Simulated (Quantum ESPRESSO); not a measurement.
Electric field gradients in Rb$_{3}$TlF$_{6}$

```
CELL_PARAMETERS angstrom
      0.00000     4.75026     4.75026
      4.75026     0.00000     4.75026
      4.75026     4.75026     0.00000
ATOMIC_POSITIONS crystal
  Rb 0.75000 0.75000 0.75000
  Rb 0.25000 0.25000 0.25000
  Rb 0.50000 0.50000 0.50000
  Tl 0.00000 0.00000 0.00000
  F  0.77260 0.22740 0.22740
  F  0.22740 0.77260 0.77260
  F  0.22740 0.77260 0.22740
  F  0.77260 0.22740 0.77260
  F  0.22740 0.22740 0.77260
  F  0.77260 0.77260 0.22740
```
The cell comes from the Materials Project (a computed structure). It is Rb3TlF6 in Fm-3m; whether this form has been observed was not checked. Stability against distortions was not tested. Forces on the atoms reach 0.19 eV/Å at this level.

Principal values are ordered |Vxx| ≤ |Vyy| ≤ |Vzz|, η = (Vxx − Vyy)/Vzz, and C_Q = eQVzz/h is given by its size. Cores are frozen. Against all-electron runs on small test molecules, this scheme's |Vzz| missed by −6 to +4 % (−29 % in KF) on F.

Quadrupole moments taken as inputs (sizes, barn, from the tables of PySCF and pymatgen): ⁸⁵Rb 0.276.

### Question
What do the calculations give at each independent site (field gradients by PBE PAW (JTH datasets; density from pw.x of a modified build of Quantum ESPRESSO, gradients reconstructed from it by a script), 22.5 Ha, k-mesh 4×4×4 through Γ)?

### Answer
```
site                         site symmetry  Vzz (10²¹ V/m²)   η_Q  ∣C_Q∣ (MHz)
---------------------------  -------------  ---------------  ----  -----------
Rb1 (atoms 1, 2)                      -43m                0     –     0 (⁸⁵Rb)
Rb2 (atom 3)                          m-3m                0     –     0 (⁸⁵Rb)
Tl (atom 4)                           m-3m                0     –            –
F (atoms 5, 6, 7, 8, 9, 10)            4mm             8.25  0.00            –
```
